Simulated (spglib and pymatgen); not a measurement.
KCaF$_{3}$: monoclinic, a = 6.2247 Å, b = 8.8741 Å, c = 6.2726 Å, α = 90.00°, β = 90.39°, γ = 90.00°.

Q: Give the spacings of the planes (013) and (112) and the angle between them.

A: d(013) = 2.035 Å, d(112) = 2.664 Å, angle between normals 26.0°; both lie in the zone [-1 3 -1].

Q: Give the spacings of the planes (3 -2 2) and (111) and the angle between them.

A: d(3 -2 2) = 1.608 Å, d(111) = 3.944 Å, angle between normals 48.9°; both lie in the zone [-4 -1 5].

Q: Give the spacings of the planes (-2 0 3) and (110) and the angle between them.

A: d(-2 0 3) = 1.741 Å, d(110) = 5.096 Å, angle between normals 117.0°; both lie in the zone [-3 3 -2].

The structure is the DFT-relaxed one (GGA, GGA+U or r2SCAN) of Materials Project entry mp-643749. Analysis: spglib and pymatgen, 0.01 Å.
